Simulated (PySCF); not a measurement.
Gas-phase reaction: H₃SiCCH + 2 SiH₄ ⇌ 2 CH₃ + c-Si₃H₆

Energies from PySCF, thermal terms from the rigid-rotor harmonic-oscillator model, ideal gas at 1 bar. † marks an energy on the PBE0/def2-TZVP geometry and frequencies; other levels use their own. CCSD(T) freezes the core. 6-31G* has spherical d functions here. Open shells (unrestricted): CH₃ (multiplicity 2); the rest are closed-shell singlets. B3LYP is the form with VWN-RPA correlation. c-Si₃H₆: computed as isolated molecules; such fragments, hydroxides, amides, oligomers or adducts are transient or little studied in the gas. CCSD(T) isn't extrapolated to the basis-set limit; its ΔH°(298 K) is 259.6 kJ in def2-SVP and 257.1 kJ in def2-TZVPP. The harmonic model lacks anharmonicity and excited electronic states, which grow with temperature; levels with a mode under 35 cm⁻¹ are left out.

ΔH° and ΔS° at 298 K: B3LYP/6-31G* 239 kJ, 18 J/K; B3LYP/def2-TZVP† 257 kJ, 19 J/K; CCSD(T)/def2-TZVPP† 257 kJ, 19 J/K; PBE/def2-SVP 206 kJ, 22 J/K; LDA/def2-TZVP† 225 kJ, 19 J/K; ωB97X-V/def2-TZVP† 245 kJ, 19 J/K.

Problem. With the heat capacities included, give log10 K (1 bar) at 500, 600, 1400, 1600, 2000 K from B3LYP/6-31G*, B3LYP/def2-TZVP†, CCSD(T)/def2-TZVPP†, PBE/def2-SVP, LDA/def2-TZVP†, ωB97X-V/def2-TZVP†.

Solution. 
```csv
T (K),B3LYP/6-31G*,B3LYP/def2-TZVP†,CCSD(T)/def2-TZVPP†,PBE/def2-SVP,LDA/def2-TZVP†,ωB97X-V/def2-TZVP†
500,-23.8,-25.7,-25.7,-20.2,-22.4,-24.4
600,-19.6,-21.1,-21.2,-16.5,-18.4,-20.1
1400,-7.5,-8.1,-8.1,-6.0,-6.9,-7.6
1600,-6.3,-6.9,-6.9,-5.1,-5.8,-6.5
2000,-4.8,-5.2,-5.2,-3.7,-4.4,-4.9
```
